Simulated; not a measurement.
# Direct or indirect: TiSO sheet (P3m1)

```xyz
3
Lattice="3.1733 -0.0001 0.0000 1.5867 2.7481 0.0000 0.0000 0.0000 28.8779" Properties=species:S:1:pos:R:3 pbc="T T T"
Ti   -0.0019   -0.0011    9.6687
S     3.1715    1.8310    8.0784
O     1.5848    0.9149   10.4620
```

Method: PBE, independent particles, without spin-orbit coupling, line width 0.15 eV (Gaussian). The band structure gives a fundamental gap of 0.59 eV. The spectrum of vertical transitions near the edge:

| E (eV) | absorbance (%), E ∥ xy |
| --- | --- |
| 0.12 | 0.00 |
| 0.24 | 0.00 |
| 0.36 | 0.04 |
| 0.48 | 0.48 |
| 0.60 | 1.91 |
| 0.72 | 3.38 |
| 0.84 | 3.90 |
| 0.96 | 4.08 |
| 1.08 | 4.28 |
| 1.20 | 4.51 |
| 1.32 | 4.77 |
| 1.44 | 5.11 |
| 1.56 | 5.43 |
| 1.68 | 5.66 |
| 1.80 | 5.85 |

Is the gap direct or indirect, and about where do vertical transitions set in?

Direct: the band path has its least direct gap at the fundamental one, 0.59 eV, and the curves rise from there. Lines are broadened by 0.15 eV, which spreads the edge.

Note: cells built here by substitution need not match a known phase.

Measured cost of the runs behind these results (PBE, TiSO, 3 atoms, k-mesh 10×10×1, cutoff 420 eV), all on 4 threads of AMD EPYC 9R45 (Zen 5), shared host:

| run | dense mesh | wall time |
| --- | --- | --- |
| cell relaxation | – | 9.3 s |
| SCF and bands | – | 2.5 s |
| SCF and optical response | 18×18×1 | 19 s |

[Logs are printed without paths, hosts, clocks, repeated set-up lines and the standing remarks that a program may print on its own settings, such as how far it seeks lower states.]
